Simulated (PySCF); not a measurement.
Gas-phase reaction: 3 GeF2 + CF4 → 3 GeF3 + CF

Computed with PySCF and rigid-rotor harmonic-oscillator thermochemistry at 1 bar. † marks an energy on the PBE0/def2-TZVP geometry and frequencies. MP2 freezes the core. Open shells (unrestricted): GeF3 (multiplicity 2), CF (multiplicity 2); the rest are closed-shell singlets. Spin-orbit splitting is ignored; it lowers the true energy and changes the entropy of CF. Ge: all electrons, no relativistic terms. GeF3: computed as isolated molecules; such fragments, hydroxides, amides, oligomers or adducts are transient or little studied in the gas. MP2 isn't extrapolated to the basis-set limit.

MP2/def2-SVP† gives ΔH°(298 K) = 513 kJ.

Question: What do ωB97M-V/def2-TZVP†, MP2/def2-TZVPP†, BLYP/def2-TZVP† give?

Answer: ωB97M-V/def2-TZVP†: 547 kJ; MP2/def2-TZVPP†: 478 kJ; BLYP/def2-TZVP†: 538 kJ. For scale, ΔH°(298 K) is 513 kJ at this level, 547 kJ at ωB97M-V/def2-TZVP†, and runs from 323 to 934 kJ over the 20 levels computed.
